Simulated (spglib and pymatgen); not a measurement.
This cell was written in a non-standard basis with a shifted origin.

```
CELL_PARAMETERS angstrom
     -2.26837     0.00000     8.99341
      8.48706     0.00000     0.00000
      1.97516     2.96016     8.99341
ATOMIC_POSITIONS crystal
  H  0.25024 0.69491 0.42260
  H  0.17964 0.87211 0.30860
  H  0.35084 0.20771 0.63740
  H  0.91054 0.76481 0.40960
  H  0.28374 0.20141 0.53640
  H  0.64944 0.14451 0.52340
  H  0.06024 0.46561 0.17100
  H  0.95624 0.66361 0.77500
  O  0.51514 0.32611 0.39920
  O  0.78074 0.74611 0.99020
  O  0.94744 0.55781 0.74700
  O  0.78024 0.18761 0.79000
  O  0.62224 0.96641 0.33300
  O  0.84224 0.32641 0.61300
  O  0.77604 0.87891 0.89440
  O  0.91424 0.00461 0.15600
  O  0.99544 0.33181 0.19900
  O  0.31514 0.76331 0.95580
  O  0.11884 0.80031 0.05160
  O  0.86754 0.75231 0.54680
  Sr 0.26434 0.50041 0.69120
  Sr 0.20074 0.21861 0.25480
```

Reduce this cell to its standard setting and name the space group.

Monoclinic, point group m, Pearson symbol mS44; the primitive cell holds 22 atoms. Sites, in one of the equivalent choices of origin:

Space group Cc (No. 9); a = 8.4871 Å, b = 5.9203 Å, c = 9.2751 Å, α = γ = 90.00°, β = 104.16°

```
atom  site  symmetry       x       y       z
----  ----  --------  ------  ------  ------
Sr      4a         1  0.0359  0.1409  0.7812
H       4a         1  0.2410  0.0990  0.5569
H       4a         1  0.1595  0.2817  0.1458
H       4a         1  0.2163  0.3322  0.3139
H       4a         1  0.0961  0.2752  0.4985
O       4a         1  0.1212  0.1130  0.5201
O       4a         1  0.2725  0.5915  0.3959
O       4a         1  0.2156  0.2131  0.2400
O       4a         1  0.3228  0.6800  0.2809
O       4a         1  0.0160  0.5393  0.4961
O       4a         1  0.4311  0.0086  0.0966
```

The structure is the DFT-relaxed one (GGA, GGA+U or r2SCAN) of Materials Project entry mp-1179405. Analysis: spglib and pymatgen, 0.01 Å.
